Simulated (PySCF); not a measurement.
Gas-phase reaction: 3 SiH2F = Si2H5 + SiHF2 + F

Method: PySCF energies (xtb for GFN2) plus ideal-gas RRHO corrections (1 bar). † marks an energy on the PBE0/def2-TZVP geometry and frequencies; other levels use their own. MP2 and CCSD(T) freeze the core. 6-31G* has spherical d functions here. Open shells (unrestricted): SiH2F (multiplicity 2), Si2H5 (multiplicity 2), SiHF2 (multiplicity 2), F (multiplicity 2, electronic degeneracy 6). GFN2 has no spin-polarisation term. Spin-orbit splitting is ignored; it lowers the true energy and changes the entropy of F. SiH2F, Si2H5, SiHF2: computed as isolated molecules; such fragments, hydroxides, amides, oligomers or adducts are transient or little studied in the gas. MP2 isn't extrapolated to the basis-set limit; its ΔH°(298 K) is 251.8 kJ in def2-SVP and 286.9 kJ in def2-TZVPP. CCSD(T) isn't extrapolated to the basis-set limit; its ΔH°(298 K) is 220.4 kJ in def2-SVP and 250.6 kJ in def2-TZVPP. The harmonic model lacks anharmonicity and excited electronic states, which grow with temperature; levels with a mode under 35 cm⁻¹ are left out. Internal rotation in Si2H5 is treated as a harmonic vibration of one conformer, which makes the entropy rough.

```csv
level,"ΔE electronic, kJ","ΔH°(298 K), kJ","ΔS°(298 K), J/K","ΔG°(1000 K), kJ"
CCSD(T)/def2-SVP†,219,220,-25,238
CCSD(T)/def2-TZVPP†,249,251,-25,268
GFN2-xTB,308,307,-25,326
HF/6-31G*,164,165,-27,184
M06-2X/def2-TZVP†,271,273,-25,290
MP2/def2-SVP†,251,252,-25,269
PBE0/def2-SVP†,226,227,-25,244
PBE0/def2-TZVP,248,249,-25,266
r2SCAN/def2-TZVP†,262,263,-25,280
LDA/def2-TZVP†,309,310,-25,327
ωB97M-V/def2-TZVP†,255,256,-25,273
```
ΔH° is lowest at HF/6-31G* and highest at LDA/def2-TZVP†. No reference value is set beside these.
